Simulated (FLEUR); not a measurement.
# DyCuGe: cost and accuracy of the k mesh, part 3 of 4

Wanted: the cheapest choice of the k mesh that holds the magnetic results of DyCuGe.

FLEUR MaX-R8.1; PBE with U = 6 eV on Dy f; all-electron FLAPW, Dirac cores, scalar-relativistic bands.

So far, largest spin moment in the muffin-tin sphere (μB): step 2 (rung 1 (mesh 2×2×1), start ferro ++) 5.13; step 4 (rung 2 (mesh 4×4×2), start ferro ++) 5.08; step 5 (rung 2 (mesh 4×4×2), start antiferro +-) 5.07; step 6 (rung 3 (mesh 6×6×6), start ferro ++) 5.07; step 7 (rung 3 (mesh 6×6×6), start antiferro +-) 5.07.

## 8. Rung 4 (mesh 8×8×4), start ferro ++

The k list default-1 (kpts.xml, not shown) is a Γ-centred 8×8×4 mesh.

inp.xml reads:

```
<?xml version="1.0" encoding="UTF-8" standalone="no"?>
<fleurInput fleurInputVersion="0.39">
   <comment>
      DyCuGe
   </comment>
   <calculationSetup>
      <cutoffs Kmax="3.6" Gmax="10.8" GmaxXC="10.8" numbands="0"/>
      <scfLoop itmax="130" minDistance="0.0001" maxIterBroyd="15" imix="Anderson" alpha="0.05" precondParam="0.0" spinf="2.0" sdNocoIR="T"/>
      <coreElectrons ctail="T" frcor="F" kcrel="0" coretail_lmax="0"/>
      <xcFunctional name="pbe" relativisticCorrections="F"/>
      <magnetism jspins="2"/>
      <soc l_soc="F" theta="0.0" phi="0.0" spav="F"/>
      <expertModes spex="0" secvar="F"/>
      <geometryOptimization l_f="F" forcealpha="1.0" forcemix="BFGS" epsdisp="0.00001" epsforce="0.00001"/>
      <ldaU l_linMix="F" mixParam="0.05" spinf="1.0"/>
   </calculationSetup>
   <cell>
      <bzIntegration valenceElectrons="90.0" mode="hist" fermiSmearingEnergy="0.00183747">
         <kPointListSelection listName="default-1"/>
         <xi:include xmlns:xi="http://www.w3.org/2001/XInclude" href="kpts.xml"> </xi:include>
      </bzIntegration>
      <xi:include xmlns:xi="http://www.w3.org/2001/XInclude" href="sym.xml"> </xi:include>
      <bulkLattice scale="1.0">
         <bravaisMatrix>
            <row-1>    7.9974847314013351    -0.0000000000377945     0.0000000000000000</row-1>
            <row-2>   -3.9987423656817702     6.9260249437722736     0.0000000000000000</row-2>
            <row-3>    0.0000000000000000     0.0000000000000000    13.6121547025995202</row-3>
         </bravaisMatrix>
      </bulkLattice>
   </cell>
   <atomSpecies>
      <species name="Dysprosium5.001" element="Dy" atomicNumber="66">
         <mtSphere radius="2.8" gridPoints="925" logIncrement="0.014"/>
         <atomicCutoffs lmax="10" lnonsphr="8"/>
         <electronConfig flipSpins="F">
            <coreConfig>(1s1/2) (2s1/2) (2p1/2) (2p3/2) (3s1/2) (3p1/2) (3p3/2) (4s1/2) (3d3/2) (3d5/2) (4p1/2) (4p3/2) (4d3/2) (4d5/2)</coreConfig>
            <valenceConfig>(5s1/2) (5p1/2) (5p3/2) (6s1/2) (4f5/2) (4f7/2)</valenceConfig>
            <stateOccupation state="(4f5/2)" spinUp="3.0" spinDown="1.2857142857143"/>
            <stateOccupation state="(4f7/2)" spinUp="4.0" spinDown="1.7142857142857"/>
         </electronConfig>
         <energyParameters s="6" p="6" d="5" f="4"/>
         <ldaU l="3" U="6.0" J="0.0" l_amf="F"/>
         <lo type="SCLO" l="0" n="5" eDeriv="0"/>
         <lo type="SCLO" l="1" n="5" eDeriv="0"/>
      </species>
      <species name="Copper (Cu)" element="Cu" atomicNumber="29">
         <mtSphere radius="2.29" gridPoints="757" logIncrement="0.016"/>
         <atomicCutoffs lmax="8" lnonsphr="6"/>
         <electronConfig flipSpins="F">
            <coreConfig>(1s1/2) (2s1/2) (2p1/2) (2p3/2) (3s1/2) (3p1/2) (3p3/2)</coreConfig>
            <valenceConfig>(4s1/2) (3d3/2) (3d5/2)</valenceConfig>
            <stateOccupation state="(4s1/2)" spinUp="0.500000" spinDown="0.500000"/>
         </electronConfig>
         <energyParameters s="4" p="4" d="3" f="4"/>
      </species>
      <species name="Germanium (Ge)" element="Ge" atomicNumber="32">
         <mtSphere radius="2.29" gridPoints="757" logIncrement="0.016"/>
         <atomicCutoffs lmax="8" lnonsphr="6"/>
         <electronConfig flipSpins="F">
            <coreConfig>(1s1/2) (2s1/2) (2p1/2) (2p3/2) (3s1/2) (3p1/2) (3p3/2)</coreConfig>
            <valenceConfig>(4s1/2) (3d3/2) (3d5/2) (4p1/2) (4p3/2)</valenceConfig>
            <stateOccupation state="(4p1/2)" spinUp="0.333333" spinDown="0.333333"/>
            <stateOccupation state="(4p3/2)" spinUp="0.666667" spinDown="0.666667"/>
         </electronConfig>
         <energyParameters s="4" p="4" d="3" f="4"/>
      </species>
   </atomSpecies>
   <atomGroups>
      <atomGroup species="Dysprosium5.001">
         <relPos label="                   1">.0000000000 .0000000000 .2606871800</relPos>
         <relPos label="                   2">.0000000000 .0000000000 -.2393128200</relPos>
         <force calculate="T" relaxXYZ="TTT"/>
      </atomGroup>
      <atomGroup species="Copper (Cu)">
         <relPos label="                   3">1.000/3.000 -1.000/3.000 .0468191200</relPos>
         <relPos label="                   4">-1.000/3.000 1.000/3.000 -.4531808800</relPos>
         <force calculate="T" relaxXYZ="TTT"/>
      </atomGroup>
      <atomGroup species="Germanium (Ge)">
         <relPos label="                   5">-1.000/3.000 1.000/3.000 -.0151063000</relPos>
         <relPos label="                   6">1.000/3.000 -1.000/3.000 .4848937000</relPos>
         <force calculate="T" relaxXYZ="TTT"/>
      </atomGroup>
   </atomGroups>
   <output dos="F" band="F" slice="F">
      <bandDOS minEnergy="-.5*Htr" maxEnergy="0.5*Htr" sigma="0.015" storeEVData="T"/>
      <plotting iplot="0" polar="F">
         <plot TwoD="T" vec1="  1.0  0.0  0.0" vec2="  0.0  1.0  0.0" vec3="  0.0  0.0  1.0" zero="  0.0  0.0  0.0" file="plot"/>
      </plotting>
      <moessbauerParams electricFieldGradient="F" isomerShift="F" coreHyperfine="F" valenceHyperfine="F"/>
   </output>
</fleurInput>
```

crystal.txt reads:

```
DyCuGe
&input film=F cartesian=F /
4.23208666446  -0.00000000002  0.00000000000
-2.11604333222  3.66509456244  0.00000000000
0.00000000000  0.00000000000  7.20324206000
1.8897261246
1.0 1.0 1.0

6
66 0.00000000000  0.00000000000  0.26068718000 : 5.001
66 0.00000000000  0.00000000000  0.76068718000 : 5.001
29 0.33333333333  0.66666666667  0.04681912000
29 0.66666666667  0.33333333333  0.54681912000
32 0.66666666667  0.33333333333  0.98489370000
32 0.33333333333  0.66666666667  0.48489370000

&kpt div1=8 div2=8 div3=4 gamma=T /
```

Launch:

```
> OMP_NUM_THREADS=1 inpgen -f crystal.txt > inpgen.log  # inp.xml is then edited as shown
> OMP_NUM_THREADS=1 mpirun -n 8 fleur_MPI > fleur.log
```

Log:

```text
[banner, memory and clock lines left out]
Welcome to FLEUR        (www.flapw.de)
      MaX-Release 8.1          (www.max-centre.eu)

 ========== k-point set info ==========
 Selected k-point list: default-1
 k-point list type: mesh
 0 x 0 x 0
 Number of k points: 32

 [... set-up left out ...]
 Iteration:     1   Distance:      47.06008681 me/bohr^3
 Iteration:     2   Distance:      37.70272514 me/bohr^3
 Iteration:     3   Distance:      35.61280486 me/bohr^3
 Iteration:     4   Distance:      30.40591251 me/bohr^3
 Iteration:     5   Distance:      90.10930485 me/bohr^3
[...]
[... left out ...]
            <freeEnergy value="-31845.1189191840"/>
            <extrapolationTo0K value="-31845.1187848182"/>
         </totalEnergy>
         [... left out ...]
         <ldaUDensityMatrixConvergence>
            <distance spin="1" distance="0.000000"/>
            <distance spin="2" distance="0.000001"/>
         </ldaUDensityMatrixConvergence>
         <densityConvergence units="me/bohr^3">
            <chargeDensity spin="1" distance="0.0000456008"/>
            <chargeDensity spin="2" distance="0.0000575586"/>
            <overallChargeDensity distance="0.0000677699"/>
            <spinDensity distance="0.0000786898"/>
         </densityConvergence>
      </iteration>
```

Elapsed: 2.6 min, on 8 MPI ranks of Arm Neoverse V2, shared host; peak memory 0.71 GiB.

Read from the output:

| Item | Value |
| --- | --- |
| free energy | -866549.8310 eV |
| program's band gap on this mesh (in a metal only a level spacing) | 0.02592 eV |
| magnetization | 10.13 μB |
| final state | ferromagnetic |
| largest moment | 5.071 μB |

The largest moment is that of rung 3, at 0.93 times its CPU time.

## 9. Rung 4 (mesh 8×8×4), start antiferro +-

Changes to inp.xml since step 8:

```diff
@@ -45,2 +45,16 @@
       </species>
+      <species name="Dysprosium-5.001" element="Dy" atomicNumber="66">
+         <mtSphere radius="2.8" gridPoints="925" logIncrement="0.014"/>
+         <atomicCutoffs lmax="10" lnonsphr="8"/>
+         <electronConfig flipSpins="F">
+            <coreConfig>(1s1/2) (2s1/2) (2p1/2) (2p3/2) (3s1/2) (3p1/2) (3p3/2) (4s1/2) (3d3/2) (3d5/2) (4p1/2) (4p3/2) (4d3/2) (4d5/2)</coreConfig>
+            <valenceConfig>(5s1/2) (5p1/2) (5p3/2) (6s1/2) (4f5/2) (4f7/2)</valenceConfig>
+            <stateOccupation state="(4f5/2)" spinUp="1.2857142857143" spinDown="3.0"/>
+            <stateOccupation state="(4f7/2)" spinUp="1.7142857142857" spinDown="4.0"/>
+         </electronConfig>
+         <energyParameters s="6" p="6" d="5" f="4"/>
+         <ldaU l="3" U="6.0" J="0.0" l_amf="F"/>
+         <lo type="SCLO" l="0" n="5" eDeriv="0"/>
+         <lo type="SCLO" l="1" n="5" eDeriv="0"/>
+      </species>
       <species name="Copper (Cu)" element="Cu" atomicNumber="29">
@@ -70,2 +84,5 @@
          <relPos label="                   1">.0000000000 .0000000000 .2606871800</relPos>
+         <force calculate="T" relaxXYZ="TTT"/>
+      </atomGroup>
+      <atomGroup species="Dysprosium-5.001">
          <relPos label="                   2">.0000000000 .0000000000 -.2393128200</relPos>
@@ -75,2 +92,5 @@
          <relPos label="                   3">1.000/3.000 -1.000/3.000 .0468191200</relPos>
+         <force calculate="T" relaxXYZ="TTT"/>
+      </atomGroup>
+      <atomGroup species="Copper (Cu)">
          <relPos label="                   4">-1.000/3.000 1.000/3.000 -.4531808800</relPos>
@@ -80,2 +100,5 @@
          <relPos label="                   5">-1.000/3.000 1.000/3.000 -.0151063000</relPos>
+         <force calculate="T" relaxXYZ="TTT"/>
+      </atomGroup>
+      <atomGroup species="Germanium (Ge)">
          <relPos label="                   6">1.000/3.000 -1.000/3.000 .4848937000</relPos>
```

Changes to crystal.txt since step 8:

```diff
@@ -10,3 +10,3 @@
 66 0.00000000000  0.00000000000  0.26068718000 : 5.001
-66 0.00000000000  0.00000000000  0.76068718000 : 5.001
+66 0.00000000000  0.00000000000  0.76068718000 : -5.001
 29 0.33333333333  0.66666666667  0.04681912000
```

Log:

```text
[banner, memory and clock lines left out]
Welcome to FLEUR        (www.flapw.de)
      MaX-Release 8.1          (www.max-centre.eu)

 ========== k-point set info ==========
 Selected k-point list: default-1
 k-point list type: mesh
 0 x 0 x 0
 Number of k points: 40

 [... set-up left out ...]
 Iteration:     1   Distance:      46.95011545 me/bohr^3
 Iteration:     2   Distance:      37.70160057 me/bohr^3
 Iteration:     3   Distance:      35.66043025 me/bohr^3
 Iteration:     4   Distance:      30.49121703 me/bohr^3
 Iteration:     5   Distance:      89.11788161 me/bohr^3
[...]
</densityMatrixFor>
            <densityMatrixFor spin="2" atomType="2" uIndex="2" l="3" U="6.00000000" J="0.00000000">
               (+0.99802,+0.00000) (+0.00000,+0.00000) (+0.00000,+0.00000) (-0.00001,-0.00013) (+0.00000,+0.00000) (+0.00000,+0.00000) (-0.00011,+0.00000)
               (+0.00000,+0.00000) (+0.99839,+0.00000) (+0.00000,+0.00000) (+0.00000,+0.00000) (-0.00001,+0.00000) (+0.00000,+0.00000) (+0.00000,+0.00000)
               (+0.00000,+0.00000) (+0.00000,+0.00000) (+0.99857,+0.00000) (+0.00000,+0.00000) (+0.00000,+0.00000) (-0.00001,+0.00000) (+0.00000,+0.00000)
[... rest left out ...]
```

It took 3.7 min on 8 MPI ranks; peak memory 0.96 GiB.

Read from the output:

| Quantity | Value |
| --- | --- |
| free energy | -866549.8235 eV |
| program's band gap on this mesh (in a metal only a level spacing) | 3.15e-6 eV |
| magnetization | 0 μB |
| final state | antiferromagnetic |
| largest moment | 5.072 μB |

This start lies +3.7 meV a seeded atom from the first, a change of -1.0 meV since rung 3; its largest moment is 5.07 μB.

## 10. Rung 5 (mesh 10×10×6), start ferro ++

The k list default-1 (kpts.xml, not shown) is a Γ-centred 10×10×6 mesh.

Changes to inp.xml since step 9:

```diff
@@ -45,16 +45,2 @@
       </species>
-      <species name="Dysprosium-5.001" element="Dy" atomicNumber="66">
-         <mtSphere radius="2.8" gridPoints="925" logIncrement="0.014"/>
-         <atomicCutoffs lmax="10" lnonsphr="8"/>
-         <electronConfig flipSpins="F">
-            <coreConfig>(1s1/2) (2s1/2) (2p1/2) (2p3/2) (3s1/2) (3p1/2) (3p3/2) (4s1/2) (3d3/2) (3d5/2) (4p1/2) (4p3/2) (4d3/2) (4d5/2)</coreConfig>
-            <valenceConfig>(5s1/2) (5p1/2) (5p3/2) (6s1/2) (4f5/2) (4f7/2)</valenceConfig>
-            <stateOccupation state="(4f5/2)" spinUp="1.2857142857143" spinDown="3.0"/>
-            <stateOccupation state="(4f7/2)" spinUp="1.7142857142857" spinDown="4.0"/>
-         </electronConfig>
-         <energyParameters s="6" p="6" d="5" f="4"/>
-         <ldaU l="3" U="6.0" J="0.0" l_amf="F"/>
-         <lo type="SCLO" l="0" n="5" eDeriv="0"/>
-         <lo type="SCLO" l="1" n="5" eDeriv="0"/>
-      </species>
       <species name="Copper (Cu)" element="Cu" atomicNumber="29">
@@ -84,5 +70,2 @@
          <relPos label="                   1">.0000000000 .0000000000 .2606871800</relPos>
-         <force calculate="T" relaxXYZ="TTT"/>
-      </atomGroup>
-      <atomGroup species="Dysprosium-5.001">
          <relPos label="                   2">.0000000000 .0000000000 -.2393128200</relPos>
@@ -92,5 +75,2 @@
          <relPos label="                   3">1.000/3.000 -1.000/3.000 .0468191200</relPos>
-         <force calculate="T" relaxXYZ="TTT"/>
-      </atomGroup>
-      <atomGroup species="Copper (Cu)">
          <relPos label="                   4">-1.000/3.000 1.000/3.000 -.4531808800</relPos>
@@ -100,5 +80,2 @@
          <relPos label="                   5">-1.000/3.000 1.000/3.000 -.0151063000</relPos>
-         <force calculate="T" relaxXYZ="TTT"/>
-      </atomGroup>
-      <atomGroup species="Germanium (Ge)">
          <relPos label="                   6">1.000/3.000 -1.000/3.000 .4848937000</relPos>
```

Changes to crystal.txt since step 9:

```diff
@@ -10,3 +10,3 @@
 66 0.00000000000  0.00000000000  0.26068718000 : 5.001
-66 0.00000000000  0.00000000000  0.76068718000 : -5.001
+66 0.00000000000  0.00000000000  0.76068718000 : 5.001
 29 0.33333333333  0.66666666667  0.04681912000
@@ -16,2 +16,2 @@
 
-&kpt div1=8 div2=8 div3=4 gamma=T /
+&kpt div1=10 div2=10 div3=6 gamma=T /
```

Log:

```text
[banner, memory and clock lines left out]
Welcome to FLEUR        (www.flapw.de)
      MaX-Release 8.1          (www.max-centre.eu)

 ========== k-point set info ==========
 Selected k-point list: default-1
 k-point list type: mesh
 10 x 10 x 6
 Number of k points: 56

 [... set-up left out ...]
 Iteration:     1   Distance:      47.12527124 me/bohr^3
 Iteration:     2   Distance:      37.69379258 me/bohr^3
 Iteration:     3   Distance:      35.63237622 me/bohr^3
 Iteration:     4   Distance:      30.41693989 me/bohr^3
 Iteration:     5   Distance:      89.93135597 me/bohr^3
[...]
[... left out ...]
            <freeEnergy value="-31845.1188962603"/>
            <extrapolationTo0K value="-31845.1187489247"/>
         </totalEnergy>
         [... left out ...]
         <ldaUDensityMatrixConvergence>
            <distance spin="1" distance="0.000000"/>
            <distance spin="2" distance="0.000002"/>
         </ldaUDensityMatrixConvergence>
         <densityConvergence units="me/bohr^3">
            <chargeDensity spin="1" distance="0.0000285949"/>
            <chargeDensity spin="2" distance="0.0000434355"/>
            <overallChargeDensity distance="0.0000519062"/>
            <spinDensity distance="0.0000520997"/>
         </densityConvergence>
      </iteration>
```

Run time: 4.6 min. Hardware: 8 MPI ranks; peak memory 0.75 GiB.

This step gave:

```yaml
free_energy: -866549.8303 eV
program_s_band_gap_on_this_mesh_in_a_metal_only_a_level_spacing: 0.008662 eV
magnetization: 10.13 μB
final_state: ferromagnetic
largest_moment: 5.072 μB
```

The largest moment is that of rung 4, at 1.7 times its CPU time.

## 11. Rung 5 (mesh 10×10×6), start antiferro +-

Changes to inp.xml since step 10:

```diff
@@ -45,2 +45,16 @@
       </species>
+      <species name="Dysprosium-5.001" element="Dy" atomicNumber="66">
+         <mtSphere radius="2.8" gridPoints="925" logIncrement="0.014"/>
+         <atomicCutoffs lmax="10" lnonsphr="8"/>
+         <electronConfig flipSpins="F">
+            <coreConfig>(1s1/2) (2s1/2) (2p1/2) (2p3/2) (3s1/2) (3p1/2) (3p3/2) (4s1/2) (3d3/2) (3d5/2) (4p1/2) (4p3/2) (4d3/2) (4d5/2)</coreConfig>
+            <valenceConfig>(5s1/2) (5p1/2) (5p3/2) (6s1/2) (4f5/2) (4f7/2)</valenceConfig>
+            <stateOccupation state="(4f5/2)" spinUp="1.2857142857143" spinDown="3.0"/>
+            <stateOccupation state="(4f7/2)" spinUp="1.7142857142857" spinDown="4.0"/>
+         </electronConfig>
+         <energyParameters s="6" p="6" d="5" f="4"/>
+         <ldaU l="3" U="6.0" J="0.0" l_amf="F"/>
+         <lo type="SCLO" l="0" n="5" eDeriv="0"/>
+         <lo type="SCLO" l="1" n="5" eDeriv="0"/>
+      </species>
       <species name="Copper (Cu)" element="Cu" atomicNumber="29">
@@ -70,2 +84,5 @@
          <relPos label="                   1">.0000000000 .0000000000 .2606871800</relPos>
+         <force calculate="T" relaxXYZ="TTT"/>
+      </atomGroup>
+      <atomGroup species="Dysprosium-5.001">
          <relPos label="                   2">.0000000000 .0000000000 -.2393128200</relPos>
@@ -75,2 +92,5 @@
          <relPos label="                   3">1.000/3.000 -1.000/3.000 .0468191200</relPos>
+         <force calculate="T" relaxXYZ="TTT"/>
+      </atomGroup>
+      <atomGroup species="Copper (Cu)">
          <relPos label="                   4">-1.000/3.000 1.000/3.000 -.4531808800</relPos>
@@ -80,2 +100,5 @@
          <relPos label="                   5">-1.000/3.000 1.000/3.000 -.0151063000</relPos>
+         <force calculate="T" relaxXYZ="TTT"/>
+      </atomGroup>
+      <atomGroup species="Germanium (Ge)">
          <relPos label="                   6">1.000/3.000 -1.000/3.000 .4848937000</relPos>
```

Changes to crystal.txt since step 10:

```diff
@@ -10,3 +10,3 @@
 66 0.00000000000  0.00000000000  0.26068718000 : 5.001
-66 0.00000000000  0.00000000000  0.76068718000 : 5.001
+66 0.00000000000  0.00000000000  0.76068718000 : -5.001
 29 0.33333333333  0.66666666667  0.04681912000
```

Log:

```text
[banner, memory and clock lines left out]
Welcome to FLEUR        (www.flapw.de)
      MaX-Release 8.1          (www.max-centre.eu)

 ========== k-point set info ==========
 Selected k-point list: default-1
 k-point list type: mesh
 10 x 10 x 6
 Number of k points: 72

 [... set-up left out ...]
 Iteration:     1   Distance:      47.03539672 me/bohr^3
 Iteration:     2   Distance:      37.69182828 me/bohr^3
 Iteration:     3   Distance:      35.68167779 me/bohr^3
 Iteration:     4   Distance:      30.49619827 me/bohr^3
 Iteration:     5   Distance:      88.62369832 me/bohr^3
[...]
</densityMatrixFor>
            <densityMatrixFor spin="2" atomType="2" uIndex="2" l="3" U="6.00000000" J="0.00000000">
               (+0.99803,+0.00000) (+0.00000,+0.00000) (+0.00000,+0.00000) (-0.00001,-0.00014) (+0.00000,+0.00000) (+0.00000,+0.00000) (-0.00010,+0.00000)
               (+0.00000,+0.00000) (+0.99836,+0.00000) (+0.00000,+0.00000) (+0.00000,+0.00000) (-0.00001,+0.00001) (+0.00000,+0.00000) (+0.00000,+0.00000)
               (+0.00000,+0.00000) (+0.00000,+0.00000) (+0.99857,+0.00000) (+0.00000,+0.00000) (+0.00000,+0.00000) (-0.00001,-0.00001) (+0.00000,+0.00000)
[... rest left out ...]
```

It took 5.5 min on 8 MPI ranks; peak memory 1 GiB; 44 min of CPU time.

Read from the output:

```
free energy                                                       : -866549.8227 eV
program's band gap on this mesh (in a metal only a level spacing) : 2.08e-6 eV
magnetization                                                     : 0 μB
final state                                                       : antiferromagnetic
largest moment                                                    : 5.072 μB
```

This start lies +3.8 meV a seeded atom from the first, a change of +0.1 meV since rung 4; its largest moment is 5.07 μB.

[end of part 3 of 4]

[Logs and program files are shortened in this print: banners, set-up blocks, solver, clock and traceback lines can be left out without a mark of their own.]

[Logs are printed without paths, hosts, clocks, repeated set-up lines and the standing remarks that a program may print on its own settings, such as how far it seeks lower states.]

[Hosts, paths, dates, database ids (printed as entryN), source tags and the programs' standing remarks are cut or masked in the printed files.]

[Where a cell is said to come from a database of computed structures, the database is the Materials Project.]
